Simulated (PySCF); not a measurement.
Gas-phase reaction: InF₃ + 3 HF ⇌ InH₃ + 3 F₂

Computed with PySCF (xtb for GFN2) and rigid-rotor harmonic-oscillator thermochemistry at 1 bar. † marks an energy on the PBE0/def2-TZVP geometry and frequencies; other levels use their own. MP2 and CCSD(T) freeze the core. All species are closed-shell singlets. In: scalar-relativistic def2 core potential, no spin-orbit coupling. InH₃: computed as isolated molecules; such fragments, hydroxides, amides, oligomers or adducts are transient or little studied in the gas. MP2 isn't extrapolated to the basis-set limit; its ΔH°(298 K) is 1773.0 kJ in def2-SVP and 1834.1 kJ in def2-TZVPP. CCSD(T) isn't extrapolated to the basis-set limit; its ΔH°(298 K) is 1658.4 kJ in def2-SVP and 1725.4 kJ in def2-TZVPP. The harmonic model lacks anharmonicity and excited electronic states, which grow with temperature; levels with a mode under 35 cm⁻¹ are left out.

ΔH° and ΔS° at 298 K: CCSD(T)/def2-SVP† 1658 kJ, 4 J/K; GFN2-xTB 1316 kJ, -15 J/K; HF/def2-TZVP† 1835 kJ, 4 J/K; MP2/def2-SVP† 1773 kJ, 4 J/K; PBE/def2-SVP 1521 kJ, 3 J/K; PBE/def2-TZVP† 1622 kJ, 4 J/K.

Q: With the heat capacities included, give log10 K (1 bar) at 800, 1200, 1400, 1600, 2000 K from CCSD(T)/def2-SVP†, GFN2-xTB, HF/def2-TZVP†, MP2/def2-SVP†, PBE/def2-SVP, PBE/def2-TZVP†.

A: 
| T (K) | CCSD(T)/def2-SVP† | GFN2-xTB | HF/def2-TZVP† | MP2/def2-SVP† | PBE/def2-SVP | PBE/def2-TZVP† |
|---|---|---|---|---|---|---|
| 800 | -108.3 | -86.8 | -119.9 | -115.8 | -99.4 | -105.9 |
| 1200 | -72.3 | -58.2 | -80.0 | -77.3 | -66.3 | -70.7 |
| 1400 | -62.0 | -50.0 | -68.6 | -66.2 | -56.8 | -60.6 |
| 1600 | -54.2 | -43.8 | -60.0 | -58.0 | -49.7 | -53.0 |
| 2000 | -43.4 | -35.2 | -48.0 | -46.4 | -39.8 | -42.4 |
